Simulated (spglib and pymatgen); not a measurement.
Space group Fm-3m (No. 225); a = b = c = 9.076 Å, α = β = γ = 90.00°

| atom | site | symmetry | x | y | z |
|---|---|---|---|---|---|
| Rb | 8c | -43m | 0.2500 | 0.2500 | 0.2500 |
| Rb | 4b | m-3m | 0.5000 | 0.5000 | 0.5000 |
| V | 4a | m-3m | 0.0000 | 0.0000 | 0.0000 |
| F | 24e | 4m.m | 0.0000 | 0.0000 | 0.2137 |

**Question.** Expand the sites to the full conventional cell.

**Answer.** 40 atoms, in fractional coordinates:

| atom | x | y | z |
|---|---|---|---|
| Rb | 0.2500 | 0.2500 | 0.2500 |
| Rb | 0.2500 | 0.2500 | 0.7500 |
| Rb | 0.2500 | 0.7500 | 0.2500 |
| Rb | 0.2500 | 0.7500 | 0.7500 |
| Rb | 0.7500 | 0.2500 | 0.2500 |
| Rb | 0.7500 | 0.2500 | 0.7500 |
| Rb | 0.7500 | 0.7500 | 0.2500 |
| Rb | 0.7500 | 0.7500 | 0.7500 |
| Rb | 0.0000 | 0.0000 | 0.5000 |
| Rb | 0.0000 | 0.5000 | 0.0000 |
| Rb | 0.5000 | 0.0000 | 0.0000 |
| Rb | 0.5000 | 0.5000 | 0.5000 |
| V | 0.0000 | 0.0000 | 0.0000 |
| V | 0.0000 | 0.5000 | 0.5000 |
| V | 0.5000 | 0.0000 | 0.5000 |
| V | 0.5000 | 0.5000 | 0.0000 |
| F | 0.0000 | 0.0000 | 0.2137 |
| F | 0.0000 | 0.0000 | 0.7863 |
| F | 0.0000 | 0.2137 | 0.0000 |
| F | 0.0000 | 0.2863 | 0.5000 |
| F | 0.0000 | 0.5000 | 0.2863 |
| F | 0.0000 | 0.5000 | 0.7137 |
| F | 0.0000 | 0.7137 | 0.5000 |
| F | 0.0000 | 0.7863 | 0.0000 |
| F | 0.2137 | 0.0000 | 0.0000 |
| F | 0.2137 | 0.5000 | 0.5000 |
| F | 0.2863 | 0.0000 | 0.5000 |
| F | 0.2863 | 0.5000 | 0.0000 |
| F | 0.5000 | 0.0000 | 0.2863 |
| F | 0.5000 | 0.0000 | 0.7137 |
| F | 0.5000 | 0.2137 | 0.5000 |
| F | 0.5000 | 0.2863 | 0.0000 |
| F | 0.5000 | 0.5000 | 0.2137 |
| F | 0.5000 | 0.5000 | 0.7863 |
| F | 0.5000 | 0.7137 | 0.0000 |
| F | 0.5000 | 0.7863 | 0.5000 |
| F | 0.7137 | 0.0000 | 0.5000 |
| F | 0.7137 | 0.5000 | 0.0000 |
| F | 0.7863 | 0.0000 | 0.0000 |
| F | 0.7863 | 0.5000 | 0.5000 |

Coordinates from mp-1113821 of the Materials Project (computed, not measured). Analysis: spglib and pymatgen, 0.01 Å.
